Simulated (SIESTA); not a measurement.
SIESTA run on CuI (F-43m, 2 atoms in the cell): self-consistent single point.

Method: GGA PBE with spin-orbit coupling, numerical atomic orbitals DZP, PseudoDojo PBE fully relativistic norm-conserving potentials (rewritten from UPF to PSML) run with SIESTA.

```
CuI
1.0
    0.00000     3.02500     3.02500
    3.02500     0.00000     3.02500
    3.02500     3.02500     0.00000
Cu I
1 1
Cartesian
  0.00000   0.00000   0.00000
  1.51250   1.51250   1.51250
```

Reference input (self-consistent single point, DFT, GGA PBE, numerical atomic orbitals DZP, PseudoDojo PBE standard norm-conserving potentials (rewritten from UPF to PSML)): XC.functional = GGA; XC.authors = PBE; potentials = PseudoDojo PBE standard; PAO.BasisSize = DZP; PAO.EnergyShift = 0.005 Ry; MeshCutoff = 350 Ry; kgrid.MonkhorstPack = 5 5 5; OccupationFunction = FD; ElectronicTemperature = 10 meV; MaxSCFIterations = 150; SCF.Mixer.Method = Broyden; SCF.Mixer.Weight = 0.25. This run's input differs from it in these lines:

```diff
@@ -1,2 +1,2 @@
-# files in the folder: Cu.psml I.psml (PseudoDojo PBE standard)
+# files in the folder: Cu.psml I.psml (PseudoDojo PBE fully relativistic)
 SystemName  CuI
@@ -34,2 +34,7 @@
 ElectronicTemperature        10.0 meV
+Spin                         spin-orbit
+%block DM.InitSpin
+  1 0.00 0.00 0.00
+  2 0.00 0.00 0.00
+%endblock DM.InitSpin
```

Output (repeated stretches shortened):

```
        iscf     Eharris(eV)        E_KS(eV)     FreeEng(eV)     dDmax    Ef(eV) dHmax(eV)
   scf:    1    -5417.324904    -5479.828260    -5479.829622  0.500051  0.387280 39.688436
     spin moment: {S} , |S| = {   -0.00000   -0.00000   -0.00000 }     0.00000
   scf:    2    -5503.562823    -5507.974268    -5507.974268  0.703803 -3.447710  8.881625
     spin moment: {S} , |S| = {   -0.00000    0.00000   -0.00000 }     0.00000
   scf:    3    -5509.610164    -5508.910949    -5508.910949  0.094650 -2.879172  3.766148
     spin moment: {S} , |S| = {   -0.00000    0.00000    0.00000 }     0.00000
   [... lines left out ...]
     spin moment: {S} , |S| = {    0.00000   -0.00000    0.00000 }     0.00000
   scf:   12    -5509.139355    -5509.139358    -5509.139358  0.000028 -2.602879  0.000243
     spin moment: {S} , |S| = {    0.00000   -0.00000    0.00000 }     0.00000
   scf:   13    -5509.139356    -5509.139358    -5509.139358  0.000011 -2.602921  0.000187
     spin moment: {S} , |S| = {   -0.00000   -0.00000   -0.00000 }     0.00000
   scf:   14    -5509.139357    -5509.139358    -5509.139358  0.000008 -2.602955  0.000143
     spin moment: {S} , |S| = {    0.00000   -0.00000   -0.00000 }     0.00000
SCF Convergence by DM+H criterion
max |DM_out - DM_in|         :     0.0000082843
max |H_out - H_in|      (eV) :     0.0001430920
SCF cycle converged after 14 iterations

Using DM_out to compute the final energy and forces

siesta: E_KS(eV) =            -5509.1394

siesta: E_KS - E_eggbox =     -5509.1394

siesta: Atomic forces (eV/Ang):
     1   -0.000093   -0.000093   -0.000093
     2    0.000104    0.000104    0.000104
   Tot    0.000011    0.000011    0.000011
   Max    0.000104
   Res    0.000099    sqrt( Sum f_i^2 / 3N )
   Max    0.000104    constrained

Stress tensor Voigt[x,y,z,yz,xz,xy] (kbar):      -18.51      -18.51      -18.51       -0.23       -0.23       -0.23
(Free)E + p*V (eV/cell)    -5508.4998
Target enthalpy (eV/cell)    -5509.1394

siesta: Program's energy decomposition (eV):
siesta: Enl(+so)=      -861.327381
   [... lines left out ...]
siesta: FreeEng =     -5509.139358
   [... lines left out ...]
siesta:    -0.011552   -0.000143   -0.000143
siesta:    -0.000143   -0.011552   -0.000143
siesta:    -0.000143   -0.000143   -0.011552

siesta: Cell volume =         55.361281 Ang**3

siesta: Pressure (static):
siesta:                Solid            Molecule  Units
siesta:           0.00012582          0.00012579  Ry/Bohr**3
siesta:           0.01155244          0.01154975  eV/Ang**3
siesta:          18.50905176         18.50473533  kBar
```

The run converged in 14 iterations. Against the reference run the pressure moves little (1.82 to 1.85 GPa) and the gap on the mesh goes from 1.962 to 1.780 eV.

The starting cell has typed, rounded lattice constants, without a prior relaxation at this level. Values carry the incompleteness of an atom-centred basis.
